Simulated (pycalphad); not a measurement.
An equivalent pycalphad script:

```python
from pycalphad import Database, equilibrium, calculate, variables as v
import numpy as np
db = Database('COST507.tdb')
comps = ['MO', 'TI', 'VA']
phases = ['BCC_A2', 'HCP_A3', 'LIQUID']
eq = equilibrium(db, comps, phases, {v.X('TI'): 0.786, v.T: np.arange(3100, 499, -50), v.P: 101325, v.N: 1}, output=['HM', 'SM'])
```

Computed with pycalphad from the COST 507 light-alloy database (1999), at 1 atm. The database dates from 1999; later assessments differ in places, in temperatures and in the compounds included. Amounts are mole fractions of atoms. Diffusion is slow at the low end, where real alloys seldom reach equilibrium.

Results at three of the temperatures:

```
T = 2950.00 K, P = 101325 Pa, N = 1 mol of atoms
G = -236544 J/mol, H = 117862 J/mol, S = 120.14 J/(mol K)  (SER reference)
chemical potentials (J/mol): Mo -239718, Ti -235680
phase             fraction      x(Mo)      x(Ti)
LIQUID              1.0000     0.2140     0.7860
```

```
T = 2600.00 K, P = 101325 Pa, N = 1 mol of atoms
G = -195479 J/mol, H = 101994 J/mol, S = 114.41 J/(mol K)  (SER reference)
chemical potentials (J/mol): Mo -197506, Ti -194927
phase             fraction      x(Mo)      x(Ti)
LIQUID              1.0000     0.2140     0.7860
```

```
T = 1050.00 K, P = 101325 Pa, N = 1 mol of atoms
G = -51032 J/mol, H = 26029 J/mol, S = 73.39 J/(mol K)  (SER reference)
chemical potentials (J/mol): Mo -56636, Ti -49507
phase             fraction      x(Mo)      x(Ti)
BCC_A2              1.0000     0.2140     0.7860
```

Changes of the phase set, refined by bisection:

```
T (K)      phases above     phases below
------  ---------------  ---------------
2150.9           LIQUID  BCC_A2 + LIQUID
2075.4  BCC_A2 + LIQUID           BCC_A2
837.8            BCC_A2  BCC_A2 + HCP_A3
```

BCC_A2 is bcc; HCP_A3 is hcp.
